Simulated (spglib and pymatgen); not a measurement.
## TaMnO4 in P2/c

Space group P2/c (No. 13); a = 4.6424 Å, b = 5.6889 Å, c = 4.9743 Å, α = 90.00°, β = 91.80°, γ = 90.00°

| atom | site | symmetry | x | y | z |
|---|---|---|---|---|---|
| Ta | 2e | 2 | 0.0000 | 0.6694 | 0.2500 |
| Mn | 2f | 2 | 0.5000 | 0.1581 | 0.2500 |
| O | 4g | 1 | 0.2726 | 0.1233 | 0.9294 |
| O | 4g | 1 | 0.2235 | 0.3859 | 0.4255 |

What layers does a cut along (001) meet, and what is the surface unit cell?

Surface mesh 4.642 Å × 5.689 Å, angle 90.0°, area 26.41 Å². The stacking repeats (up to a lateral shift) every 4.972 Å. Layers (atoms within 0.1 Å grouped), per mesh:

```csv
layer,height (Å),atoms,gap to next (Å)
1,0.00,Mn Ta,0.88
2,0.88,O2,0.72
3,1.60,O2,0.88
4,2.49,Mn Ta,0.88
5,3.37,O2,0.72
6,4.09,O2,0.88
```

The structure is the DFT-relaxed one (GGA, GGA+U or r2SCAN) of Materials Project entry mp-1208589. Analysis: spglib and pymatgen, 0.01 Å.
